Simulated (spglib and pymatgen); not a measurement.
```cif
data_Cs4F8O24S8
_chemical_formula_sum 'Cs4 S8 O24 F8'
_space_group_name_H-M_alt 'C2/c'
_space_group_IT_number 15
_space_group_name_Hall '-C 2yc'
_cell_length_a 13.89852
_cell_length_b 7.90862
_cell_length_c 9.91018
_cell_angle_alpha 90.000
_cell_angle_beta 129.120
_cell_angle_gamma 90.000
loop_
_atom_site_label
_atom_site_type_symbol
_atom_site_symmetry_multiplicity
_atom_site_Wyckoff_symbol
_atom_site_fract_x
_atom_site_fract_y
_atom_site_fract_z
_atom_site_occupancy
Cs1 Cs 4 e 0.00000 0.39455 0.25000 1
S1 S 8 f 0.32717 0.34437 0.27553 1
O1 O 8 f 0.08031 0.71215 0.15097 1
O2 O 8 f 0.21926 0.12006 0.63081 1
O3 O 8 f 0.22761 0.33727 0.08728 1
F1 F 8 f 0.09752 0.01337 0.19829 1
```

**Question.** Do the factor-group analysis of the Γ-point phonons.

**Answer.** Point group 2/m, 22 atoms in the primitive cell, 66 modes. Γ = 16Ag + 17Bg + 16Au + 17Bu. Acoustic: Au + 2Bu. IR active: 15Au + 15Bu. Raman active: 16Ag + 17Bg. Silent: none. (Labels as in phonopy's character tables, standard setting.)

The structure is the DFT-relaxed one (GGA, GGA+U or r2SCAN) of Materials Project entry mp-1191332. Analysis: spglib and pymatgen, 0.01 Å.
